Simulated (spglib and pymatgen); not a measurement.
```
AgAuO2
1.0
    5.42084     0.00000     0.00000
    0.00000     5.34289     0.00000
    0.00000     0.00000     4.06996
Ag Au O
2 2 4
Cartesian
  0.00000   0.00000   2.03498
  2.71042   0.00000   0.00000
  2.71042   2.67144   2.03498
  0.00000   2.67144   0.00000
  4.06563   3.75397   1.01749
  1.35521   1.58892   3.05247
  4.06563   1.58892   3.05247
  1.35521   3.75397   1.01749
```

Question: Compute the reciprocal basis b1, b2, b3 (a_i·b_j = 2π δ_ij).

Answer: rows in 1/Å:
```
1.1591  0.0000  0.0000
0.0000  1.1760  0.0000
0.0000  0.0000  1.5438
```

Zone volume 2.104 Å⁻³.

Question: How many irreducible k-points remain of a Γ-centred 8×8×12 mesh, with time reversal?

Answer: 175 of 768.

Coordinates from mp-996980 of the Materials Project (computed, not measured). Analysis: spglib and pymatgen, 0.01 Å.
